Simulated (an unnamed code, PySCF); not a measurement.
System: C$_{2}$H$_{2}$ (charge 0, singlet). 
Geometry from a B3LYP-D3(BJ)/def2-TZVP (unnamed code) optimisation:
```xyz
4

C      0.0080     0.0026    -0.4744
C     -0.0137    -0.0045     0.8162
H      0.9085     0.2952    -1.0090
H     -0.8741    -0.2838    -1.0421
```
Charge 0, spin multiplicity 1.

Total electronic energies in hartree. Valence correlation only, unless marked. No spin-orbit coupling. No relativistic terms. Basis-set limits of correlation are two-point, X^-3; Hartree-Fock from the larger set. The bracket is a focal-point correction in the basis named.

The Hartree-Fock reference is unstable (checked in the largest basis), which strains HF and MP2. 

```json
[
 {"level": "SVWN5/def2-TZVPD", "program": "unnamed code", "energy (Eh)": "-76.54597"},
 {"level": "PBE0-D3(BJ)/def2-TZVPD", "program": "unnamed code + dftd3", "energy (Eh)": "-77.18724"},
 {"level": "BHLYP-D4/def2-TZVPD", "program": "unnamed code + dftd4", "energy (Eh)": "-77.24545"},
 {"level": "r2SCANh/def2-TZVPD", "program": "unnamed code", "energy (Eh)": "-77.23116"},
 {"level": "r2SCAN0-D4/def2-TZVPD", "program": "unnamed code + dftd4", "energy (Eh)": "-77.22583"},
 {"level": "MP2/def2-SVP", "program": "unnamed code", "energy (Eh)": "-76.93478"},
 {"level": "MP2/cc-pwCVTZ", "program": "unnamed code", "energy (Eh)": "-77.08130"},
 {"level": "RI-MP2/aug-cc-pVQZ", "program": "unnamed code", "energy (Eh)": "-77.10176"},
 {"level": "RI-MP2/def2-TZVPP", "program": "unnamed code", "energy (Eh)": "-77.07722"},
 {"level": "RI-MP2/CBS(cc-pVTZ,cc-pVQZ)", "program": "unnamed code", "energy (Eh)": "-77.1129"},
 {"level": "CCSD/def2-TZVPP", "program": "unnamed code", "energy (Eh)": "-77.10423"},
 {"level": "CCSD(T)/6-31G", "program": "unnamed code", "energy (Eh)": "-76.91874"},
 {"level": "CCSD(T)/cc-pVDZ", "program": "PySCF", "energy (Eh)": "-77.04322"},
 {"level": "RI-MP2/CBS(aug-cc-pVTZ,aug-cc-pVQZ)+[CCSD(T)-MP2]/aug-cc-pVQZ", "program": "unnamed code", "energy (Eh)": "-77.1514"},
 {"level": "CCSD(T)/CBS(aug-cc-pVTZ,aug-cc-pVQZ)", "program": "unnamed code", "energy (Eh)": "-77.1494"}
]
```

Totals of different functionals don't rank their quality; only differences between species are comparable.
